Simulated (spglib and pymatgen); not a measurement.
Simulated powder pattern, Co Kα, λ = 1.79026 Å (kinematic, ideal powder, no thermal factors, no anomalous dispersion; the 14 strongest lines at most, above 1 %, up to 2θ = 90°):

```tsv
2θ (°)	I/Imax (%)
29.57	27
32.60	11
34.37	100
34.69	24
36.14	46
39.99	33
43.62	33
48.94	16
53.58	11
56.89	12
58.05	11
62.33	10
67.61	12
74.13	11
```

**Question.** Which structure gives this pattern?
(A) SrZn5, Pnma (No. 62), a = 12.9167 Å, b = 5.2692 Å, c = 6.6193 Å, α = β = γ = 90.00°
(B) Si5Rh4, P2₁/m (No. 11), a = 5.9420 Å, b = 3.5298 Å, c = 12.3426 Å, α = γ = 90.00°, β = 100.12°
(C) SrSi, Immm (No. 71), a = 4.8189 Å, b = 12.9665 Å, c = 18.0151 Å, α = β = γ = 90.00°
(D) SiSe2, P2₁/c (No. 14), a = 6.5028 Å, b = 17.3336 Å, c = 6.2540 Å, α = γ = 90.00°, β = 101.41°

**Answer.** C, SrSi, Immm (No. 71), a = 4.8189 Å, b = 12.9665 Å, c = 18.0151 Å, α = β = γ = 90.00°

Other candidates: SiSe2, DFT-relaxed, Materials Project mp-1250007; Si5Rh4, DFT-relaxed, Materials Project mp-568792; SrZn5, DFT-relaxed, Materials Project mp-1435.

Coordinates from mp-570777 of the Materials Project (computed, not measured). By spglib and pymatgen, symprec 0.01 Å.
